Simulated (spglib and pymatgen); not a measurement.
Cs₂LiFe(CN)₆: a form to analyse

The cell below is in an arbitrary setting: basis, origin, orientation and order of atoms are not standard.

```yaml
crystal:
  lattice:
    - [5.32157, 10.64314, 5.32157]
    - [-5.32157, 0.00000, -5.32157]
    - [0.00000, -5.32157, 5.32157]
  atoms:
    - { symbol: C, position: [0.64824, 0.10570, 0.97822] }
    - { symbol: C, position: [0.64824, 0.10570, 0.61968] }
    - { symbol: C, position: [0.28970, 0.74716, 0.26114] }
    - { symbol: C, position: [0.28970, 0.38862, 0.26114] }
    - { symbol: C, position: [0.28970, 0.74716, 0.61968] }
    - { symbol: C, position: [0.64824, 0.46424, 0.97822] }
    - { symbol: Cs, position: [0.71897, 0.67643, 0.61968] }
    - { symbol: Cs, position: [0.21897, 0.17643, 0.61968] }
    - { symbol: Fe, position: [0.46897, 0.92643, 0.61968] }
    - { symbol: Li, position: [0.96897, 0.42643, 0.61968] }
    - { symbol: N, position: [0.75887, 0.21633, 0.61968] }
    - { symbol: N, position: [0.75887, 0.79613, 0.19948] }
    - { symbol: N, position: [0.17907, 0.05673, 0.03988] }
    - { symbol: N, position: [0.75887, 0.21633, 0.19948] }
    - { symbol: N, position: [0.17907, 0.63653, 0.03988] }
    - { symbol: N, position: [0.17907, 0.63653, 0.61968] }
```

Task: Determine the space group and list the independent atoms.

Result: Cubic, point group m-3m, Pearson symbol cF64; the primitive cell holds 16 atoms. Sites, in one of the equivalent choices of origin:

Space group Fm-3m (No. 225); a = 10.6431 Å, b = 10.6431 Å, c = 10.6431 Å, α = 90.00°, β = 90.00°, γ = 90.00°

```
atom  site  symmetry       x       y       z
----  ----  --------  ------  ------  ------
Cs      8c      -43m  0.2500  0.2500  0.2500
Li      4b      m-3m  0.5000  0.5000  0.5000
Fe      4a      m-3m  0.0000  0.0000  0.0000
C      24e      4m.m  0.0000  0.0000  0.1793
N      24e      4m.m  0.0000  0.0000  0.2899
```

The structure is the DFT-relaxed one (GGA, GGA+U or r2SCAN) of Materials Project entry mp-21013. Worked out with spglib and pymatgen to 0.01 Å.
